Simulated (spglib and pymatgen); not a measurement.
Space group I4/mmm (No. 139); a = b = 4.289 Å, c = 19.163 Å, α = β = γ = 90.00°

```
atom  site  symmetry       x       y       z
----  ----  --------  ------  ------  ------
Nd      4e       4mm  0.0000  0.0000  0.3747
P       4e       4mm  0.0000  0.0000  0.0699
P       4d      -4m2  0.0000  0.5000  0.2500
Pt      4e       4mm  0.0000  0.0000  0.1938
Pt      4c      mmm.  0.0000  0.5000  0.0000
```

Problem. Do the factor-group analysis of the Γ-point phonons.

Solution. Point group 4/mmm, 10 atoms in the primitive cell, 30 modes. Γ = 3A1g + B1g + 4Eg + 5A2u + B2u + 6Eu. Acoustic: A2u + Eu. IR active: 4A2u + 5Eu. Raman active: 3A1g + B1g + 4Eg. Silent: B2u. (Labels as in phonopy's character tables, standard setting.)…

Coordinates from mp-1205673 of the Materials Project (computed, not measured). (spglib and pymatgen; tolerance 0.01 Å.)
